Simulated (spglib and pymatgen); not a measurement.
An unreduced description of a crystal follows.

```xyz
5
Lattice="0.9984 -1.5939 3.3779 -4.7226 1.4355 -2.3518 -3.0104 -5.2710 2.8277" Properties=species:S:1:pos:R:3 pbc="T T T"
C     -2.6684    -3.2599     2.5739
Cd    -1.1632    -0.6244     1.1600
Ni    -5.5289    -1.7452    -0.2910
Ni    -3.5245     0.0934    -0.0159
Ni    -3.1676    -2.4630     0.8849
```

What is the symmetry of this crystal? Give space group, standard cell and sites.

Cubic, point group m-3m, Pearson symbol cP5, anti-perovskite structure; the primitive cell holds 5 atoms. Sites, in one of the equivalent choices of origin:

Space group Pm-3m (No. 221); a = b = c = 3.866 Å, α = β = γ = 90.00°

```
atom  site  symmetry       x       y       z
----  ----  --------  ------  ------  ------
Cd      1b      m-3m  0.5000  0.5000  0.5000
Ni      3d    4/mm.m  0.0000  0.0000  0.5000
C       1a      m-3m  0.0000  0.0000  0.0000
```

Coordinates from mp-1206343 of the Materials Project (computed, not measured). Analysis: spglib and pymatgen, 0.01 Å.
